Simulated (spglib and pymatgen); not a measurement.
**ErAsSe: one structure**

This cell was written in a non-standard basis with a shifted origin.

```xyz
12
Lattice="-4.8000 16.3415 5.4948 0.0199 17.6127 3.1568 5.8815 -14.8703 -8.9255" Properties=species:S:1:pos:R:3 pbc="T T T"
As     5.4901    -0.9273    -6.0606
As     2.5476     6.5343    -1.5870
As    -0.0589     5.8828    -0.4868
As    -3.0014    13.3445     3.9868
Er    -2.7786    19.8900     4.6627
Er    -0.1331    16.9431     2.0317
Er     2.6218    -4.5260    -4.1055
Er     0.4673     8.8687    -1.2417
Se     2.8203    10.2921    -2.0909
Se    -0.3316     2.1250     0.0170
Se    -2.5897    17.0948     3.5236
Se     0.2783    11.6638    -0.1026
```

Reduce this cell to its standard setting and name the space group.

Orthorhombic, point group mmm, Pearson symbol oP12; the primitive cell holds 12 atoms. Sites, in one of the equivalent choices of origin:

Space group Pnma (No. 62); a = 17.4662 Å, b = 3.8864 Å, c = 3.9000 Å, α = β = γ = 90.00°

| atom | site | symmetry | x | y | z |
|---|---|---|---|---|---|
| Er | 4c | .m. | 0.1390 | 0.2500 | 0.7593 |
| As | 4c | .m. | 0.0008 | 0.2500 | 0.2765 |
| Se | 4c | .m. | 0.1878 | 0.7500 | 0.2579 |

The structure is the DFT-relaxed one (GGA, GGA+U or r2SCAN) of Materials Project entry mp-1102033. By spglib and pymatgen, symprec 0.01 Å.
